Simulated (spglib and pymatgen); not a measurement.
## DyAl3: one structure

```
DyAl3
1.0
    3.08455     1.78086     6.99036
   -3.08455     1.78086     6.99036
    0.00000    -3.56173     6.99036
Dy Al
3 9
Direct
  0.00000   0.00000   0.00000
  0.78236   0.78236   0.78236
  0.21764   0.21764   0.21764
  0.50000   0.50000   0.00000
  0.00000   0.50000   0.50000
  0.50000   0.00000   0.50000
  0.70196   0.26478   0.70196
  0.29804   0.73522   0.29804
  0.70196   0.70196   0.26478
  0.29804   0.29804   0.73522
  0.26478   0.70196   0.70196
  0.73522   0.29804   0.29804
```

**Question.** Compute the reciprocal basis b1, b2, b3 (a_i·b_j = 2π δ_ij).

**Answer.** rows in 1/Å:
```
 1.0185   0.5880   0.2996
-1.0185   0.5880   0.2996
 0.0000  -1.1761   0.2996
```

Zone volume 1.077 Å⁻³.

**Question.** Reduce the Γ-centred 5×5×5 Monkhorst–Pack mesh by symmetry and time reversal: how many points are left?

**Answer.** 19 of 125.

**Question.** Give a standard band path and its points in this reciprocal basis.

**Answer.** One answer among several that fit: the path of Hinuma et al. (seekpath, lattice type hR1): Γ–T, T–H_2, H_0–L, L–Γ, Γ–S_0, S_2–F, F–Γ.

| point | k1 | k2 | k3 |
|---|---|---|---|
| Γ | 0.0000 | 0.0000 | 0.0000 |
| T | 0.5000 | 0.5000 | 0.5000 |
| H_2 | 0.7901 | 0.2099 | 0.5000 |
| H_0 | 0.5000 | -0.2099 | 0.2099 |
| L | 0.5000 | 0.0000 | 0.0000 |
| S_0 | 0.3550 | -0.3550 | 0.0000 |
| S_2 | 0.6450 | 0.0000 | 0.3550 |
| F | 0.5000 | 0.0000 | 0.5000 |

Coordinates from mp-1103088 of the Materials Project (computed, not measured). (spglib and pymatgen; tolerance 0.01 Å.)
